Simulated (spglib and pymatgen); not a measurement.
Space group P6₃/mmc (No. 194); a = b = 3.7296 Å, c = 11.9455 Å, α = β = 90.00°, γ = 120.00°

```tsv
atom	site	symmetry	x	y	z
Pr	2a	-3m.	0.0000	0.0000	0.0000
Nd	2c	-6m2	0.3333	0.6667	0.2500
```

Task: What layers does a cut along (001) meet, and what is the surface unit cell?

Result: Surface mesh 3.730 Å × 3.730 Å, angle 120.0°, area 12.05 Å². The stacking repeats (up to a lateral shift) every 11.945 Å. Layers (atoms within 0.1 Å grouped), per mesh:

```tsv
layer	height (Å)	atoms	gap to next (Å)
1	0.00	Nd	2.99
2	2.99	Pr	2.99
3	5.97	Nd	2.99
4	8.96	Pr	2.99
```

The structure is the DFT-relaxed one (GGA, GGA+U or r2SCAN) of Materials Project entry mp-1219716. By spglib and pymatgen, symprec 0.01 Å.
